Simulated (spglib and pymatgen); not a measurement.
# LaCeB₁₂: one structure

Space group P4/mmm (No. 123); a = b = 4.1399 Å, c = 8.2838 Å, α = β = γ = 90.00°

| atom | site | symmetry | x | y | z |
|---|---|---|---|---|---|
| La | 1b | 4/mmm | 0.0000 | 0.0000 | 0.5000 |
| Ce | 1a | 4/mmm | 0.0000 | 0.0000 | 0.0000 |
| B | 8t | .m. | 0.1996 | 0.5000 | 0.2491 |
| B | 2h | 4mm | 0.5000 | 0.5000 | 0.3996 |
| B | 2h | 4mm | 0.5000 | 0.5000 | 0.0995 |

Q: List the strongest reflections for Cu Kα radiation (λ = 1.54184 Å).

A: Simulated powder pattern, Cu Kα, λ = 1.54184 Å (kinematic, ideal powder, no thermal factors, no anomalous dispersion; the 30 strongest lines at most, above 1 %, up to 2θ = 90°):

```json
[
 {"2θ (°)": "21.45", "d (Å)": "4.142", "I/Imax (%)": "31", "hkl": "(002)"},
 {"2θ (°)": "21.46", "d (Å)": "4.140", "I/Imax (%)": "62", "hkl": "(100)"},
 {"2θ (°)": "30.53", "d (Å)": "2.928", "I/Imax (%)": "100", "hkl": "(102)"},
 {"2θ (°)": "30.54", "d (Å)": "2.927", "I/Imax (%)": "50", "hkl": "(110)"},
 {"2θ (°)": "37.63", "d (Å)": "2.391", "I/Imax (%)": "64", "hkl": "(112)"},
 {"2θ (°)": "43.71", "d (Å)": "2.071", "I/Imax (%)": "11", "hkl": "(004)"},
 {"2θ (°)": "43.73", "d (Å)": "2.070", "I/Imax (%)": "22", "hkl": "(200)"},
 {"2θ (°)": "49.19", "d (Å)": "1.852", "I/Imax (%)": "24", "hkl": "(104)"},
 {"2θ (°)": "49.21", "d (Å)": "1.852", "I/Imax (%)": "49", "hkl": "(210)+(202)"},
 {"2θ (°)": "54.26", "d (Å)": "1.691", "I/Imax (%)": "13", "hkl": "(114)"},
 {"2θ (°)": "54.27", "d (Å)": "1.690", "I/Imax (%)": "26", "hkl": "(212)"},
 {"2θ (°)": "63.55", "d (Å)": "1.464", "I/Imax (%)": "9.7", "hkl": "(204)"},
 {"2θ (°)": "63.56", "d (Å)": "1.464", "I/Imax (%)": "4.9", "hkl": "(220)"},
 {"2θ (°)": "67.89", "d (Å)": "1.381", "I/Imax (%)": "1.2", "hkl": "(006)"},
 {"2θ (°)": "67.91", "d (Å)": "1.380", "I/Imax (%)": "25", "hkl": "(214)"},
 {"2θ (°)": "67.92", "d (Å)": "1.380", "I/Imax (%)": "15", "hkl": "(222)+(300)"},
 {"2θ (°)": "72.12", "d (Å)": "1.310", "I/Imax (%)": "10.0", "hkl": "(106)"},
 {"2θ (°)": "72.15", "d (Å)": "1.309", "I/Imax (%)": "20", "hkl": "(302)+(310)"},
 {"2θ (°)": "76.25", "d (Å)": "1.249", "I/Imax (%)": "6.3", "hkl": "(116)"},
 {"2θ (°)": "76.28", "d (Å)": "1.248", "I/Imax (%)": "13", "hkl": "(312)"},
 {"2θ (°)": "80.33", "d (Å)": "1.195", "I/Imax (%)": "3.4", "hkl": "(224)"},
 {"2θ (°)": "84.32", "d (Å)": "1.149", "I/Imax (%)": "4.2", "hkl": "(206)"},
 {"2θ (°)": "84.34", "d (Å)": "1.148", "I/Imax (%)": "4.2", "hkl": "(304)"},
 {"2θ (°)": "84.35", "d (Å)": "1.148", "I/Imax (%)": "4.2", "hkl": "(320)"},
 {"2θ (°)": "88.30", "d (Å)": "1.107", "I/Imax (%)": "8.9", "hkl": "(216)"},
 {"2θ (°)": "88.32", "d (Å)": "1.107", "I/Imax (%)": "8.9", "hkl": "(314)"},
 {"2θ (°)": "88.33", "d (Å)": "1.106", "I/Imax (%)": "8.9", "hkl": "(322)"}
]
```

Structure: Materials Project mp-1222912, relaxed with DFT. Worked out with spglib and pymatgen to 0.01 Å.
